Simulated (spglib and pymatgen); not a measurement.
**ErSbRh: a form to analyse**

This cell was written in a non-standard basis with a shifted origin.

```
CELL_PARAMETERS angstrom
     -7.08738     4.52998     7.74531
     -7.08738     0.00000     0.00000
     -7.08738     0.00000     7.74531
ATOMIC_POSITIONS crystal
  Er 0.78303 0.67820 0.33622
  Er 0.28303 0.65968 0.33622
  Er 0.28303 0.06508 0.43082
  Er 0.78303 0.08360 0.43082
  Rh 0.28303 0.64798 0.05318
  Rh 0.28303 0.48730 0.71386
  Rh 0.78303 0.09530 0.71386
  Rh 0.78303 0.25598 0.05318
  Sb 0.78303 0.47566 0.72539
  Sb 0.78303 0.65940 0.04165
  Sb 0.28303 0.08388 0.72539
  Sb 0.28303 0.26762 0.04165
```

Q: Reduce this cell to its standard setting and name the space group.

A: Orthorhombic, point group mmm, Pearson symbol oP12; the primitive cell holds 12 atoms. Sites, in one of the equivalent choices of origin:

Space group Pnma (No. 62); a = 7.0874 Å, b = 4.5300 Å, c = 7.7453 Å, α = β = γ = 90.00°

| atom | site | symmetry | x | y | z |
|---|---|---|---|---|---|
| Er | 4c | .m. | 0.0093 | 0.2500 | 0.2027 |
| Sb | 4c | .m. | 0.1959 | 0.2500 | 0.5919 |
| Rh | 4c | .m. | 0.1960 | 0.7500 | 0.4197 |

Structure: Materials Project mp-1213025, relaxed with DFT. Worked out with spglib and pymatgen to 0.01 Å.
